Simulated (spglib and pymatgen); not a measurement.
Space group P2₁/m (No. 11); a = 7.919 Å, b = 4.292 Å, c = 13.617 Å, α = 90.00°, β = 90.96°, γ = 90.00°

```tsv
atom	site	symmetry	x	y	z
La	2e	m	0.0693	0.2500	0.8376
La	2e	m	0.5741	0.2500	0.3407
Br	2e	m	0.3302	0.7500	0.2703
Br	2e	m	0.1495	0.2500	0.0682
Br	2e	m	0.3099	0.2500	0.5122
Br	2e	m	0.0439	0.7500	0.6772
Br	2e	m	0.6576	0.2500	0.1220
```

Expand the sites to the full conventional cell.

14 atoms, in fractional coordinates:

```csv
atom,x,y,z
La,0.0693,0.2500,0.8376
La,0.9307,0.7500,0.1624
La,0.4259,0.7500,0.6593
La,0.5741,0.2500,0.3407
Br,0.3302,0.7500,0.2703
Br,0.6698,0.2500,0.7297
Br,0.1495,0.2500,0.0682
Br,0.8505,0.7500,0.9318
Br,0.3099,0.2500,0.5122
Br,0.6901,0.7500,0.4878
Br,0.0439,0.7500,0.6772
Br,0.9561,0.2500,0.3228
Br,0.3424,0.7500,0.8780
Br,0.6576,0.2500,0.1220
```

Structure: Materials Project mp-28571, relaxed with DFT. By spglib and pymatgen, symprec 0.01 Å.
